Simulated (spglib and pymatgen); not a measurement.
Space group P6₃/mmc (No. 194); a = 8.2081 Å, b = 8.2081 Å, c = 7.8259 Å, α = 90.00°, β = 90.00°, γ = 120.00°

| atom | site | symmetry | x | y | z |
|---|---|---|---|---|---|
| Ho | 6h | mm2 | 0.5123 | 0.0247 | 0.2500 |
| Ho | 2b | -6m2 | 0.0000 | 0.0000 | 0.2500 |
| Si | 12k | .m. | 0.1655 | 0.3311 | 0.0035 |
| Pd | 4f | 3m. | 0.3333 | 0.6667 | 0.0442 |

The cell is strained by -2 % along [111]; perpendicular directions and fractional coordinates are kept.

### Question
Which space group has the crystal after this change?

### Answer
Monoclinic, point group 2/m (order 4, from 24), Pearson symbol mS48. (No energy is implied.) Sites in one of the equivalent settings:

Space group C2/c (No. 15); a = 8.1225 Å, b = 14.2168 Å, c = 7.7518 Å, α = 90.00°, β = 91.16°, γ = 90.00°

```csv
atom,site,symmetry,x,y,z
Ho,8f,1,0.2685,0.2438,0.2500
Ho,4e,2,0.0000,0.5123,0.2500
Ho,4e,2,0.0000,0.0000,0.2500
Si,8f,1,0.2483,0.0828,0.5035
Si,8f,1,0.0000,0.1655,0.0035
Si,8f,1,0.2517,0.4172,0.0035
Pd,8f,1,0.0000,0.3333,0.0442
```

Coordinates from mp-1212362 of the Materials Project (computed, not measured). (spglib and pymatgen; tolerance 0.01 Å.)
